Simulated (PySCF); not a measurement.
Gas-phase reaction: 2 GaCl3 + 3 I2 → 2 GaI3 + 3 Cl2

Energies from PySCF, thermal terms from the rigid-rotor harmonic-oscillator model, ideal gas at 1 bar. † marks an energy on the PBE0/def2-TZVP geometry and frequencies. MP2 freezes the core. All species are closed-shell singlets. B3LYP is the form with VWN-RPA correlation. I: scalar-relativistic def2 core potential, no spin-orbit coupling. Ga: all electrons, no relativistic terms. MP2 isn't extrapolated to the basis-set limit; its ΔH°(298 K) is 473.8 kJ in def2-SVP and 404.0 kJ in def2-TZVPP. The harmonic model lacks anharmonicity and excited electronic states, which grow with temperature; levels with a mode under 35 cm⁻¹ are left out. Soft modes under 120 cm⁻¹ make the harmonic entropy rough for GaI3.

ΔH° and ΔS° at 298 K: B3LYP/def2-TZVP† 425 kJ, 7 J/K; BLYP/def2-TZVP† 410 kJ, 7 J/K; MP2/def2-SVP† 474 kJ, 7 J/K.

With the heat capacities included, give log10 K (1 bar) at 600, 1000, 1200, 1400, 2000 K from B3LYP/def2-TZVP†, BLYP/def2-TZVP†, MP2/def2-SVP†.


```csv
T (K),B3LYP/def2-TZVP†,BLYP/def2-TZVP†,MP2/def2-SVP†
600,-36.6,-35.4,-40.9
1000,-21.8,-21.1,-24.4
1200,-18.1,-17.5,-20.2
1400,-15.5,-14.9,-17.3
2000,-10.7,-10.3,-12.0
```
